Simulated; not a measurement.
Worked example: self-consistent single point of Si (R-3m, 2 atoms in the cell) in the unnamed code.

Method of the run: PBEsol, harder PAW files (source: dft) made with PBE (plane waves; the unnamed code).

The change in words: lattice scaled by 0.98; basis.ecutwfc: 420 eV → 320 eV; hamiltonian.pseudopotentials: {kind: paw} (the program's default PAW files) → {kind: paw, source: dft}. Reference geometry:
```xyz
2
Lattice="0.0000 2.7074 2.7074 2.7074 0.0000 2.7074 2.7074 2.7074 0.0000" Properties=species:S:1:pos:R:3 pbc="T T T"
Si     0.0289     0.0289     0.0289
Si     1.3537     1.3537     1.3537
```

Reference input (self-consistent single point, DFT, PBEsol, plane waves, default PAW files made with PBE): basis.ecutwfc = 420 eV; kpoints.mp_grid.grid = 8 8 8; hamiltonian.xc = pbesol; hamiltonian.pseudopotentials = {kind: paw} (the program's default PAW files); scf.occupations.method = fermi_dirac; scf.occupations.width = 0.01 eV. This run's input differs from it in these lines:

Input for the unnamed code:
```diff
@@ -3,5 +3,5 @@
   lattice:
-    - [0.00000000, 2.70735400, 2.70735400]
-    - [2.70735400, 0.00000000, 2.70735400]
-    - [2.70735400, 2.70735400, 0.00000000]
+    - [0.00000000, 2.65320700, 2.65320700]
+    - [2.65320700, 0.00000000, 2.65320700]
+    - [2.65320700, 2.65320700, 0.00000000]
   atoms:
@@ -10,3 +10,3 @@
 basis:
-  ecutwfc: 420.0 eV
+  ecutwfc: 320.0 eV
 kpoints:
@@ -18,2 +18,3 @@
     kind: paw
+    source: dft
 scf:
```

The program printed (abridged):

```
SCF iter   1: F=—  HF=-1242.976138 eV  |F-HF|=—  |Δ(HF+E_count)|=         —  Δρ=4.95e-2  dr2=8.28e-1  ethr=3.10e-3  ⟨swp⟩=7.0  Hψ=5035  notcnv=0
all-band conjugate gradients solve this SCF's bands
preconditioner: auto → none
SCF iter   2: F=—  HF=-1242.751068 eV  |F-HF|=—  |Δ(HF+E_count)|=   2.25e-1  Δρ=2.09e-2  dr2=1.24e-1  ethr=3.10e-3  ⟨swp⟩=2.9  Hψ=1495  notcnv=0
SCF iter   3: F=—  HF=-1242.719158 eV  |F-HF|=—  |Δ(HF+E_count)|=   3.19e-2  Δρ=1.98e-3  dr2=9.10e-4  ethr=1.56e-3  ⟨swp⟩=1.4  Hψ=608  notcnv=0
SCF iter   4: F=—  HF=-1242.719159 eV  |F-HF|=—  |Δ(HF+E_count)|=   4.64e-7  Δρ=1.64e-4  dr2=5.03e-6  ethr=1.14e-5  ⟨swp⟩=2.2  Hψ=984  notcnv=0
SCF iter   5: F=—  HF=-1242.719169 eV  |F-HF|=—  |Δ(HF+E_count)|=   1.03e-5  Δρ=2.64e-5  dr2=1.89e-7  ethr=1.25e-9  ⟨swp⟩=8.4  Hψ=3374  notcnv=0
SCF iter   6: F=-1242.719169 eV  HF=-1242.719169 eV  |F-HF|=2.01e-8  |Δ(HF+E_count)|=   2.61e-8  Δρ=6.88e-6  dr2=2.80e-8  ethr=1.25e-9  ⟨swp⟩=5.3  Hψ=1843  notcnv=0
SCF 1 converged in 6 iterations: F = -1242.719169 eV  dr2 = 2.80e-8
Free energy (F): -1242.719169 eV
Internal energy: -1242.719169 eV  (E = F + TS)
E sigma→0 (E₀):  -1242.719169 eV
Entropy (-TS):   -0.000000 eV (-0.000 meV/atom)
Fermi energy:    7.208121 eV
--- Forces (eV/Å), atoms counted from 1 ---
  atom   1  Si    -0.46955287    -0.46955287    -0.46955287
  atom   2  Si     0.46955287     0.46955287     0.46955287
--- Stress (GPa, compression-positive) ---
        8.038526       1.678521       1.678521
        1.678521       8.038526       1.678521
        1.678521       1.678521       8.038526
  P = ⅓ Tr σ = 8.0385 GPa (80.385 kbar)
  The stress holds the Pulay correction. Without it, at fixed plane waves, as pw.x and ABINIT print it: P = 7.3497 GPa
```

The run converged in 6 iterations. Against the reference run the pressure goes from 1.11 to 8.04 GPa, the largest force goes from 0.737 to 0.813 eV/Å and the gap on the mesh goes from 0.342 to 0.240 eV.

The starting cell has typed, rounded lattice constants, without a prior relaxation at this level. Its lattice was rescaled by up to half a per cent. One atom was moved a little off its site on purpose. For this run, on top of that: lattice scaled by 0.98. The unnamed code's pressure includes its estimate of the finite-basis (Pulay) stress. Without the estimate this run gives 7.35 GPa. The cutoff lies below the one recommended for these files.
